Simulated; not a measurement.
Input (r2SCAN/def2-TZVPD):

Input for the program:
```yaml
crystal:
  periodic: [false, false, false]
  atoms:
    - {symbol: Si, position_ang: [0.09668247, -0.32180154, -0.66804310]}
    - {symbol: Br, position_ang: [-0.28005872, 0.28684177, 1.36653600]}
    - {symbol: O, position_ang: [0.65315036, 1.11873306, -1.61191420]}
    - {symbol: O, position_ang: [-1.18903519, -0.61283859, -1.57120739]}
    - {symbol: O, position_ang: [1.41517202, -1.18977826, -0.91639748]}
    - {symbol: H, position_ang: [0.05565989, 1.52445275, -2.26433038]}
    - {symbol: H, position_ang: [-2.02636728, -0.96279239, -1.24898826]}
    - {symbol: H, position_ang: [1.79833889, -1.81012309, -0.28729231]}
    - {symbol: H, position_ang: [1.58657150, 1.18529247, -1.87939323]}
basis:
  gaussian:
    orbitals: def2-TZVPD
hamiltonian:
  xc: {name: r2SCAN}
total_charge: 1
output: {forces: true}
```

Output:

```
Functional definition: r2SCAN
integrals: 0.26 GiB planned
1451 factors; their error is unknown
mean field: 1.56 GiB planned
mean field evaluation 1: about -84104.1271 eV, gradient 1.2e2 eV
mean field evaluation 2: about -84029.7821 eV, gradient 2.2e2 eV
mean field evaluation 4: about -84126.4166 eV, gradient 2.1e1 eV
mean field evaluation 8: about -84127.0390 eV, gradient 2.8e-1 eV
mean field evaluation 16: about -84127.0213 eV, gradient 6.1e-3 eV
mean field -84127.02132988 eV, -3091.6110105299 hartree, gradient 1.1e-5 eV, S^2 0.000000; 0 other end points of the search recorded, 0 dependent functions left out
the calculation of the forces begins
reference -84127.02135180 eV, -3091.6110113355 hartree; 38, 38 occupied and 218, 218 virtual orbitals, 1451 factors
Total energy: -84127.02135180 eV, -3091.6110113355 hartree
Atom 0 at     0.096682    -0.321802    -0.668043 Å, force    -0.006502     0.066362     0.084327 eV/Å
Atom 1 at    -0.280059     0.286842     1.366536 Å, force     0.028827    -0.040923    -0.150702 eV/Å
Atom 2 at     0.653150     1.118733    -1.611914 Å, force    -0.047795    -0.101789     0.100397 eV/Å
Atom 3 at    -1.189035    -0.612839    -1.571207 Å, force     0.089584     0.030868    -0.013701 eV/Å
Atom 4 at     1.415172    -1.189778    -0.916397 Å, force    -0.053004     0.062457    -0.049553 eV/Å
Atom 5 at     0.055660     1.524453    -2.264330 Å, force     0.026977    -0.012064    -0.008459 eV/Å
Atom 6 at    -2.026367    -0.962792    -1.248988 Å, force    -0.000258    -0.003574     0.031191 eV/Å
Atom 7 at     1.798339    -1.810123    -0.287292 Å, force    -0.015319    -0.000237     0.027404 eV/Å
Atom 8 at     1.586572     1.185292    -1.879393 Å, force    -0.022511    -0.001100    -0.020903 eV/Å
Dipole moment:     0.297881     0.231233    -0.980950 e Å
```

It need not be the lowest isomer of its formula.
